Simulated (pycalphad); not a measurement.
An equivalent pycalphad script:

```python
from pycalphad import Database, equilibrium, calculate, variables as v
import numpy as np
db = Database('COST507.tdb')
comps = ['AL', 'MG', 'LI', 'VA']
phases = ['AL12MG17', 'AL2LI3', 'AL4LI9', 'ALLI', 'ALLIMG_TAU', 'ALMG_BETA', 'ALMG_EPS', 'ALMG_GAMMA', 'BCC_A2', 'FCC_A1', 'HCP_A3', 'LIQUID']
eq = equilibrium(db, comps, phases, {v.X('MG'): 0.004, v.X('LI'): 0.0042, v.T: np.arange(1100, 349, -40), v.P: 101325, v.N: 1}, output=['HM', 'SM'])
```

All values are pycalphad results on the COST 507 light-alloy database (1999) (1 atm), not direct measurements. These are 1990s assessments: newer ones move some temperatures and phases. Amounts are mole fractions of atoms. Kinetics are ignored, which matters at the lower temperatures.

Results at three of the temperatures:

```
T = 1100.00 K, P = 101325 Pa, N = 1 mol of atoms
G = -50762 J/mol, H = 33985 J/mol, S = 77.04 J/(mol K)  (SER reference)
chemical potentials (J/mol): Al -50266, Mg -107418, Li -113909
phase             fraction      x(Al)      x(Mg)      x(Li)
LIQUID              1.0000     0.9918     0.0040     0.0042
```

```
T = 940.00 K, P = 101325 Pa, N = 1 mol of atoms
G = -38824 J/mol, H = 28906 J/mol, S = 72.05 J/(mol K)  (SER reference)
chemical potentials (J/mol): Al -38379, Mg -88721, Li -96304
phase             fraction      x(Al)      x(Mg)      x(Li)
LIQUID              1.0000     0.9918     0.0040     0.0042
```

```
T = 500.00 K, P = 101325 Pa, N = 1 mol of atoms
G = -15861 J/mol, H = 5133 J/mol, S = 41.99 J/(mol K)  (SER reference)
chemical potentials (J/mol): Al -15613, Mg -33350, Li -57674
phase             fraction      x(Al)      x(Mg)      x(Li)
FCC_A1              1.0000     0.9918     0.0040     0.0042
```

Changes of the phase set, refined by bisection:

| T (K) | phases above | phases below |
|---|---|---|
| 931.9 | liquid | fcc + liquid |
| 928.0 | fcc + liquid | fcc |

FCC_A1 is fcc.
